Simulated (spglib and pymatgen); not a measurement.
Simulated powder pattern, Fe Kα, λ = 1.93735 Å (kinematic, ideal powder, no thermal factors, no anomalous dispersion; the 14 strongest lines at most, above 1 %, up to 2θ = 90°):

| 2θ (°) | I/Imax (%) |
|---|---|
| 36.24 | 100 |
| 36.48 | 99 |
| 42.17 | 48 |
| 42.37 | 22 |
| 54.69 | 4.4 |
| 60.82 | 12 |
| 61.32 | 53 |
| 61.49 | 16 |
| 73.05 | 23 |
| 73.50 | 11 |
| 73.51 | 28 |
| 73.65 | 12 |
| 76.92 | 8.6 |
| 77.52 | 9.4 |

Task: Pick the candidate that matches the pattern.
(A) Eu2Ta2O7, Cmcm (No. 63), a = 3.9848 Å, b = 27.3563 Å, c = 5.7112 Å, α = β = γ = 90.00°
(B) SmCrO3, Pnma (No. 62), a = 5.5472 Å, b = 7.6544 Å, c = 5.3521 Å, α = β = γ = 90.00°
(C) Tb3TaO7, C222₁ (No. 20), a = 7.5263 Å, b = 10.5265 Å, c = 7.4598 Å, α = β = γ = 90.00°
(D) Sm3TaO7, C222₁ (No. 20), a = 7.6545 Å, b = 10.7210 Å, c = 7.5793 Å, α = β = γ = 90.00°

Result: D, Sm3TaO7, C222₁ (No. 20), a = 7.6545 Å, b = 10.7210 Å, c = 7.5793 Å, α = β = γ = 90.00°

Other candidates: Eu2Ta2O7, DFT-relaxed, Materials Project mp-1191288; SmCrO3, DFT-relaxed, Materials Project mp-1105788; Tb3TaO7, DFT-relaxed, Materials Project mp-1101314.

Structure: Materials Project mp-752686, relaxed with DFT. By spglib and pymatgen, symprec 0.01 Å.
